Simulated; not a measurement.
C4H2F3O2, doublet, geometry from GFN2-xTB; PBE/3-21G.

Input for the program:
Input for the program:
```yaml
crystal:
  periodic: [false, false, false]
  atoms:
    - {symbol: O, position_ang: [2.64349058, -1.41934264, 0.53021331]}
    - {symbol: C, position_ang: [2.03818108, -0.46911334, 0.25400270]}
    - {symbol: C, position_ang: [1.43554068, 0.66759794, -0.06973338]}
    - {symbol: C, position_ang: [0.05832259, 0.89416487, -0.21586261]}
    - {symbol: O, position_ang: [-0.49018688, 2.09738615, -0.55354552]}
    - {symbol: C, position_ang: [-0.95007244, -0.18326559, -0.01770384]}
    - {symbol: F, position_ang: [-1.84719490, 0.10115254, 0.94472978]}
    - {symbol: F, position_ang: [-1.67489048, -0.44138829, -1.12369530]}
    - {symbol: F, position_ang: [-0.36905394, -1.34256093, 0.33346838]}
    - {symbol: H, position_ang: [2.10459065, 1.50238576, -0.23341734]}
    - {symbol: H, position_ang: [0.19740202, 2.76213310, -0.67466811]}
basis:
  gaussian:
    orbitals: 3-21G.json
    symmetry_tolerance_ang: 0.01
hamiltonian:
  xc: pbe
magnetization: {spin_polarized: true, initial_magnetization: 1}
```
The basis file holds 3-21G in the JSON format of the Basis Set Exchange.

Problem. Predict the main parts of the log of this run.

Solution. 
```
Functional definition: PBE
1145 factors; their error is unknown
mean field evaluation 1: about -16310.3197 eV, gradient 4.0e1 eV
mean field evaluation 2: about -16295.8842 eV, gradient 6.8e1 eV
mean field evaluation 4: about -16315.6056 eV, gradient 7.7e0 eV
mean field evaluation 8: about -16315.8544 eV, gradient 1.6e-1 eV
mean field evaluation 16: about -16315.7784 eV, gradient 1.5e-3 eV
mean field evaluation 32: about -16315.7200 eV, gradient 2.3e0 eV
a density is far from that of the atoms, so the factors are made again for it
1096 factors; integrals over basis functions are off by at most 6.3e-5 eV
mean field -16315.77682423 eV, -599.5937390597 hartree, gradient 1.4e-5 eV, S^2 0.753756; 0 other end points of the search recorded, 0 dependent functions left out
reference -16315.77684215 eV, -599.5937397183 hartree; 35, 34 occupied and 50, 51 virtual orbitals, 1096 factors
Total energy: -16315.77684215 eV, -599.5937397183 hartree
```
